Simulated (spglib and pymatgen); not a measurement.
## Cs2YAgBr6: one structure

Space group Fm-3m (No. 225); a = b = c = 11.4054 Å, α = β = γ = 90.00°

| atom | site | symmetry | x | y | z |
|---|---|---|---|---|---|
| Cs | 8c | -43m | 0.2500 | 0.2500 | 0.2500 |
| Y | 4b | m-3m | 0.5000 | 0.5000 | 0.5000 |
| Ag | 4a | m-3m | 0.0000 | 0.0000 | 0.0000 |
| Br | 24e | 4m.m | 0.0000 | 0.0000 | 0.2539 |

### Question
With the formal charges Cs +1, Y +3, Ag +1, Br -1, give the electrostatic site potentials and the Ewald energy per formula unit.

### Answer
Ewald energy -67.66 eV per Cs2YAgBr6 (-6528 kJ/mol). Potentials: Cs (8c) -6.80 V, Y (4b) -20.41 V, Ag (4a) -10.86 V, Br (24e) 8.27 V (zero of potential: the cell average). This is the point-charge term alone, without repulsion, polarisation or covalency.

Coordinates from mp-1112323 of the Materials Project (computed, not measured). Analysis: spglib and pymatgen, 0.01 Å.
